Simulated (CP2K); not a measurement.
Band structure of YAl2Ge2 (P1, 5 atoms in the cell).

```xyz
5
Lattice="4.2909 0.0000 0.0000 -2.1454 3.7160 0.0000 0.0000 0.0000 6.6215" Properties=species:S:1:pos:R:3 pbc="T T T"
Y     -0.0034     0.0194     0.0274
Al     2.1395     1.2378     2.2976
Al    -0.0086     2.4765     4.2886
Ge     2.1441     1.2523     4.9157
Ge     0.0192     2.4459     1.7137
```

Method: PBEsol, GPW, DZVP-MOLOPT-SR-GTH basis, GTH-PBE potentials (GTH_POTENTIALS) (CP2K).

Settings: CUTOFF = 500 Ry; REL_CUTOFF = 50 Ry; SMEAR/METHOD = FERMI_DIRAC; ELECTRONIC_TEMPERATURE = 1160.45 K; KPOINTS/SCHEME = MONKHORST-PACK 5 5 3; XC_FUNCTIONAL = PBE:PBESOL; Y/BASIS_SET = DZVP-MOLOPT-SR-GTH-q11; Y/POTENTIAL = GTH-PBE-q11; Al/BASIS_SET = DZVP-MOLOPT-SR-GTH-q3; Al/POTENTIAL = GTH-PBE-q3; Ge/BASIS_SET = DZVP-MOLOPT-SR-GTH-q4; Ge/POTENTIAL = GTH-PBE-q4; METHOD = GPW; EPS_DEFAULT = 1e-10.

The starting cell comes from a database of computed structures (which also holds hypothetical and non-ambient phases and stackings), without a prior relaxation at this level. Its atoms were displaced at random from the sites of space group no. 164. Values carry the incompleteness of an atom-centred basis. The potentials were made for another functional than the one used.

Levels in eV from the Fermi level, bands 10 to 15:
```tsv
point	10	11	12	13	14	15
Γ	-1.07	-0.45	-0.40	0.50	0.56	0.62
M	-3.17	-3.11	-2.37	-1.37	1.81	2.05
K	-3.12	-3.06	-2.73	1.03	2.09	2.16
A	-1.97	-1.76	-1.67	-0.70	0.18	0.24
L	-2.86	-1.79	-1.20	-0.90	-0.05	1.33
H	-3.92	-2.16	-2.08	0.52	0.57	1.85
```

Bands cross the Fermi level along this path, so the cell is metallic at this level.

Higher empty bands are left out: an atom-centred basis made for the valence describes them poorly.
